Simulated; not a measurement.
Consider MoSi2N4/MoSi2N4 (MoSi2N4 type bilayer).

The cell holds 14 atoms: 2 Mo, 8 N and 4 Si. Cell: a = 2.894 Å, b = 2.894 Å, c = 56.700 Å, α = 90.0°, β = 90.0°, γ = 120.0°. Regions: layer 1 (MoSi2N4), 7 atoms (1 Mo, 4 N and 2 Si); layer 2 (MoSi2N4), 7 atoms (1 Mo, 4 N and 2 Si). Vacuum lies along c.

```xyz
14
Lattice="2.8945 0.0000 0.0000 -1.4472 2.5067 0.0000 0.0000 0.0000 56.7000" Properties=species:S:1:pos:R:3
Mo    0.0000    0.0000   23.4621
N     0.0000    1.6711   24.7044
N     0.0000    1.6711   22.2191
Si    0.0000    1.6711   26.4434
Si    0.0000    1.6711   20.4791
N     1.4472    0.8356   26.9460
N     1.4472    0.8356   19.9687
Mo    0.0000    0.0000   33.2379
N     1.4472    0.8356   34.4809
N     1.4472    0.8356   31.9956
Si    1.4472    0.8356   36.2209
Si    1.4472    0.8356   30.2566
N     0.0000    1.6711   36.7313
N     0.0000    1.6711   29.7540
```

The structure was relaxed with PBE-D3(BJ). In the band run's own cell and settings the largest force is 0.13 eV/Å. The runs that relaxed it are not among those shown.

Gaps computed with an electronic-structure code without a self-energy: PBE 1.70 eV and PBE+SOC 1.70 eV.

**Question.** Estimate the G0W0@PBE gap with 6×6×1 mesh, 381 empty bands, screening to 55 eV, PAW set soft_1 files.

About 2.46 eV: on its mesh the run moves the gap from 1.70 eV by +0.76 eV. Bands and cutoff are finite, so the gap is not at the basis limit. The miss can reach some tenths of an eV and take either sign; the mesh is an error of its own. The mesh in the plane is coarse for a sheet; gap and any exciton binding can still move on denser ones. The many-body steps are scalar-relativistic: spin-orbit coupling is not in them.

Wall times in the study that this comes from, which may hold more runs than are used here (Si2MoN4, 14 atoms, cutoff 420 eV), all on 8 threads of Arm Neoverse V2, shared host:

| run | level | k-mesh | empty bands | screening cutoff | frequencies | wall time |
| --- | --- | --- | --- | --- | --- | --- |
| SCF and bands | PBE | 9×9×1 | – | – | – | 6.3 s |
| G0W0 | PBE | 6×6×1 | 381 | 55 eV | contour deformation | 1.8 min |
| SCF and bands | PBE, spin-orbit | 9×9×1 | – | – | – | 40 s |

[Paths, hosts, dates, memory and timing lines, banners, echoed tables and standing remarks are left out of the program output.]

[Logs are printed without paths, hosts, clocks, repeated set-up lines and the standing remarks that a program may print on its own settings, such as how far it seeks lower states.]

[Runs of the session that timed out or met a known fault of the program may be left out.]

[Cells called generated may have been cut or substituted from an entry of the Crystallography Open Database or the Materials Project.]

[Hosts, paths, dates, database ids (printed as entryN), source tags and the programs' standing remarks are cut or masked in the printed files.]
